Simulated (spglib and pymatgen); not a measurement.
# Nb₄Pd: one structure

This cell was written in a non-standard basis with a shifted origin.

```xyz
10
Lattice="1.5185 -4.1580 0.5145 20.4214 4.0724 11.2386 -1.7637 1.8822 1.1167" Properties=species:S:1:pos:R:3 pbc="T T T"
Nb    15.5108     1.2212    10.0640
Nb    12.0028    -0.4061     7.2665
Nb    20.4803     0.8261    11.5037
Nb     4.5408     1.2640     4.1875
Nb    13.0184     2.4962     8.4246
Nb     3.5669    -1.6190     3.0626
Nb     1.0328    -0.3633     1.3900
Nb     9.5103     0.8689     5.6272
Pd     8.6667    -1.9537     4.6062
Pd    18.1181     2.1615     9.9682
```

Task: Reduce this cell to its standard setting and name the space group.

Result: Orthorhombic, point group mmm, Pearson symbol oF20; the primitive cell holds 5 atoms. Sites, in one of the equivalent choices of origin:

Space group Fmmm (No. 69); a = 3.427 Å, b = 4.456 Å, c = 22.985 Å, α = β = γ = 90.00°

```
atom  site  symmetry       x       y       z
----  ----  --------  ------  ------  ------
Nb      8i       mm2  0.0000  0.0000  0.4051
Nb      8i       mm2  0.0000  0.0000  0.1975
Pd      4a       mmm  0.0000  0.0000  0.0000
```

The structure is the DFT-relaxed one (GGA, GGA+U or r2SCAN) of Materials Project entry mp-1220401. (spglib and pymatgen; tolerance 0.01 Å.)
